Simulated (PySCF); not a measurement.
Gas-phase reaction: 3 GaH(CH3)2 + 3 GaH → 6 GaH3 + C6H6

Computed with PySCF and rigid-rotor harmonic-oscillator thermochemistry at 1 bar. † marks an energy on the PBE0/def2-TZVP geometry and frequencies; other levels use their own. 6-31G* has spherical d functions here. All species are closed-shell singlets. B3LYP is the form with VWN-RPA correlation. Ga: all electrons, no relativistic terms. Methyl groups turn as free rotors in GaH(CH3)2. GaH(CH3)2, GaH, GaH3: computed as isolated molecules; such fragments, hydroxides, amides, oligomers or adducts are transient or little studied in the gas. The harmonic model lacks anharmonicity and excited electronic states, which grow with temperature; levels with a mode under 35 cm⁻¹ are left out.

ΔH° and ΔS° at 298 K: B3LYP/6-31G* 202 kJ, 21 J/K; B3LYP/def2-TZVP† 177 kJ, 20 J/K; HF/6-31G* 109 kJ, 22 J/K; HF/def2-TZVP† 111 kJ, 20 J/K; M06-2X/def2-TZVP† 229 kJ, 20 J/K; PBE/def2-SVP 141 kJ, 19 J/K.

Problem. With the heat capacities included, give log10 K (1 bar) at 1200, 1600, 1800, 2000, 2500 K from B3LYP/6-31G*, B3LYP/def2-TZVP†, HF/6-31G*, HF/def2-TZVP†, M06-2X/def2-TZVP†, PBE/def2-SVP.

Solution. 
| T (K) | B3LYP/6-31G* | B3LYP/def2-TZVP† | HF/6-31G* | HF/def2-TZVP† | M06-2X/def2-TZVP† | PBE/def2-SVP |
|---|---|---|---|---|---|---|
| 1200 | -7.3 | -6.4 | -3.2 | -3.5 | -8.7 | -4.9 |
| 1600 | -4.9 | -4.3 | -1.8 | -2.1 | -6.0 | -3.2 |
| 1800 | -4.0 | -3.5 | -1.3 | -1.6 | -5.0 | -2.6 |
| 2000 | -3.3 | -2.9 | -0.9 | -1.2 | -4.3 | -2.1 |
| 2500 | -2.1 | -1.8 | -0.1 | -0.5 | -2.9 | -1.2 |
